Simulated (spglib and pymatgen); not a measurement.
Space group Cccm (No. 66); a = 5.931 Å, b = 10.546 Å, c = 10.587 Å, α = β = γ = 90.00°

```tsv
atom	site	symmetry	x	y	z
Sr	4b	222	0.0000	0.5000	0.2500
Al	8l	..m	0.0011	0.2394	0.5000
S	8l	..m	0.2659	0.0892	0.0000
S	8k	..2	0.2500	0.2500	0.3389
```

All Sr atoms are moved by 0.15 Å along [110], the rest is kept.

**Question.** Which space group has the crystal after this change?

**Answer.** Monoclinic, point group m (order 2, from 8), Pearson symbol mP14. Geometry alone; nothing is said of energy. Sites in one of the equivalent settings:

Space group Pm (No. 6); a = 5.931 Å, b = 10.587 Å, c = 6.050 Å, α = γ = 90.00°, β = 119.35°

```
atom  site  symmetry       x       y       z
----  ----  --------  ------  ------  ------
Sr      2c         1  0.5000  0.2500  0.0248
Al      1b         m  0.2383  0.5000  0.4787
Al      1b         m  0.7617  0.5000  0.5213
Al      1a         m  0.7596  0.0000  0.5213
Al      1a         m  0.2404  0.0000  0.4787
S       1b         m  0.6449  0.5000  0.8216
S       1b         m  0.3551  0.5000  0.1784
S       1a         m  0.8233  0.0000  0.1784
S       1a         m  0.1767  0.0000  0.8216
S       2c         1  0.5000  0.1611  0.5000
S       2c         1  0.0000  0.3389  0.5000
```

The structure is the DFT-relaxed one (GGA, GGA+U or r2SCAN) of Materials Project entry mp-1104378. Analysis: spglib and pymatgen, 0.01 Å.
